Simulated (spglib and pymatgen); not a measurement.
Film: La3Te4, I-43d (No. 220), a = b = c = 9.7057 Å, α = β = γ = 90.00°.

Substrate: CaF2, Fm-3m (No. 225), a = b = c = 5.5160 Å, α = β = γ = 90.00°; face (110).

**Question.** Find a small coincidence cell for low-index faces of La3Te4 on CaF2 (110), and its misfit.

**Answer.** One answer among several that fit: lattice matching after Zur and McGill, cells up to 250 Å², about 3 % in length and 1 % in angle, strain as put on the film; geometry alone, chemistry at the interface ignored.

| film face | film meshes | substrate meshes | area (Å²) | side 1 (Å) | side 2 (Å) | angle (°) | strain 1 (%) | strain 2 (%) |
|---|---|---|---|---|---|---|---|---|
| (001) | none | – | – | – | – | – | – | – |
| (110) | 2 | 6 | 129.1 | 9.55 | 13.51 | 90.0 | -1.6 | -1.6 |
| (111) | none | – | – | – | – | – | – | – |
| (211) | 2 | 11 | 236.7 | 16.08 | 16.55 | 62.8 | -0.1 | +2.8 |

CaF2: Structure: Materials Project mp-2741, relaxed with DFT.

Coordinates from mp-879 of the Materials Project (computed, not measured). Analysis: spglib and pymatgen, 0.01 Å.
